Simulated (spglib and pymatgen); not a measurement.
Simulated powder pattern, Fe Kα, λ = 1.93735 Å (kinematic, ideal powder, no thermal factors, no anomalous dispersion; the 14 strongest lines at most, above 1 %, up to 2θ = 90°):

```json
[
 {"2θ (°)": "28.86", "I/Imax (%)": "5.1"},
 {"2θ (°)": "42.04", "I/Imax (%)": "100"},
 {"2θ (°)": "44.75", "I/Imax (%)": "47"},
 {"2θ (°)": "45.47", "I/Imax (%)": "60"},
 {"2θ (°)": "51.14", "I/Imax (%)": "39"},
 {"2θ (°)": "54.75", "I/Imax (%)": "19"},
 {"2θ (°)": "62.13", "I/Imax (%)": "18"},
 {"2θ (°)": "62.49", "I/Imax (%)": "10.0"},
 {"2θ (°)": "68.28", "I/Imax (%)": "6.6"},
 {"2θ (°)": "70.81", "I/Imax (%)": "9.7"},
 {"2θ (°)": "78.20", "I/Imax (%)": "5.9"},
 {"2θ (°)": "79.76", "I/Imax (%)": "20"},
 {"2θ (°)": "84.55", "I/Imax (%)": "20"},
 {"2θ (°)": "85.39", "I/Imax (%)": "33"}
]
```

To which candidate does the pattern belong?
(A) HoTlPd, P-62m (No. 189), a = b = 7.7747 Å, c = 3.7546 Å, α = β = 90.00°, γ = 120.00°
(B) HoTlSe2, R-3m, hexagonal axes (No. 166), a = b = 4.1470 Å, c = 23.2141 Å, α = β = 90.00°, γ = 120.00°
(C) HoTlS2, R-3m, hexagonal axes (No. 166), a = b = 3.9917 Å, c = 22.4901 Å, α = β = 90.00°, γ = 120.00°
(D) HoTlTe2, R-3m, hexagonal axes (No. 166), a = b = 4.4323 Å, c = 24.4032 Å, α = β = 90.00°, γ = 120.00°

A, HoTlPd, P-62m (No. 189), a = b = 7.7747 Å, c = 3.7546 Å, α = β = 90.00°, γ = 120.00°

Other candidates: HoTlSe2, DFT-relaxed, Materials Project mp-569178; HoTlS2, DFT-relaxed, Materials Project mp-1007665; HoTlTe2, DFT-relaxed, Materials Project mp-1007663.

Structure: Materials Project mp-30732, relaxed with DFT. By spglib and pymatgen, symprec 0.01 Å.
